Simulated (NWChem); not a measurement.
System: C2H5FOSi; SMILES O=C[C@H](F)[SiH3]

```xyz
10

O      0.7801     2.0322    -0.0526
C     -0.2039     1.3781     0.2130
C     -0.5015     0.0285    -0.3986
F     -1.7387    -0.4231     0.0799
Si     0.8362    -1.2796     0.0588
H     -0.9648     1.7140     0.9518
H     -0.5662     0.1380    -1.4902
H      0.3663    -2.5976    -0.4347
H      0.9687    -1.3113     1.5361
H      2.1290    -0.9185    -0.5709
```
Atoms are numbered in this order, from 1.

Results from NWChem. Medium grid unless said otherwise, to which SCAN and Minnesota functionals are sensitive. Geometry: optimised at B3LYP/6-31G* (spherical d). Hybrids' shares of exact exchange are those that their runs print; pure functionals count as 0. The functionals differ in more than this share.

```
row                                    share of exact exchange  orbital gap (eV)
-------------------------------------  -----------------------  ----------------
PBE/def2-TZVP                                             0.00              3.79
LDA (Slater exchange, VWN5)/def2-TZVP                     0.00              3.66
B3LYP/def2-TZVP                                           0.20              6.03
PBE0/def2-TZVP                                            0.25          withheld
M06-2X/def2-TZVP                                          0.54              9.15
```

Task: Fit a straight line of the last column on the one before it, predict the withheld value, and compare with the run.

Result: 
1. Means of the 4 shown rows: x = 0.185, y = 5.658. Slope Σ(x − x̄)(y − ȳ)/Σ(x − x̄)² = 1.960/0.1947 = 10.07; intercept 3.795.
2. The shown rows scatter about the line by 0.136 (root mean square); the largest residual is +0.22, at B3LYP/def2-TZVP.
3. At x = 0.25 (PBE0/def2-TZVP; inside the shown range) the line gives 6.31.
4. The run gives 6.52, +0.21 from the line, 1.5 times the scatter.
